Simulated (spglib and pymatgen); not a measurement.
# SbH(OF$_{3}$)$_{2}$ structure problem

```yaml
crystal:
  lattice:
    - [5.17411, 0.00000, 0.00000]
    - [-0.25074, 7.29722, 0.00000]
    - [-1.02261, -0.16860, 8.06867]
  atoms:
    - { symbol: Sb, position: [0.53960, 0.73450, 0.77290] }
    - { symbol: Sb, position: [0.46040, 0.26550, 0.22710] }
    - { symbol: H, position: [0.15090, 0.91640, 0.14650] }
    - { symbol: H, position: [0.84910, 0.08360, 0.85350] }
    - { symbol: O, position: [0.01030, 0.74550, 0.22520] }
    - { symbol: O, position: [0.98970, 0.25450, 0.77480] }
    - { symbol: O, position: [0.08200, 0.73820, 0.37480] }
    - { symbol: O, position: [0.91800, 0.26180, 0.62520] }
    - { symbol: F, position: [0.15040, 0.38450, 0.14880] }
    - { symbol: F, position: [0.84960, 0.61550, 0.85120] }
    - { symbol: F, position: [0.28300, 0.91210, 0.72280] }
    - { symbol: F, position: [0.71700, 0.08790, 0.27720] }
    - { symbol: F, position: [0.22470, 0.02800, 0.10110] }
    - { symbol: F, position: [0.77530, 0.97200, 0.89890] }
    - { symbol: F, position: [0.34970, 0.52670, 0.67550] }
    - { symbol: F, position: [0.65030, 0.47330, 0.32450] }
    - { symbol: F, position: [0.30940, 0.19460, 0.41800] }
    - { symbol: F, position: [0.69060, 0.80540, 0.58200] }
    - { symbol: F, position: [0.43690, 0.71690, 0.98830] }
    - { symbol: F, position: [0.56310, 0.28310, 0.01170] }
```

**Question.** Give the reciprocal lattice vectors (with 2π) and the volume of the Brillouin zone.

**Answer.** rows in 1/Å:
```
1.2144  0.0417  0.1548
0.0000  0.8610  0.0180
0.0000  0.0000  0.7787
```

Zone volume 0.8142 Å⁻³.

**Question.** How many irreducible k-points remain of a Γ-centred 6×4×4 mesh, with time reversal?

**Answer.** 52 of 96.

Structure: Materials Project mp-772040, relaxed with DFT. (spglib and pymatgen; tolerance 0.01 Å.)
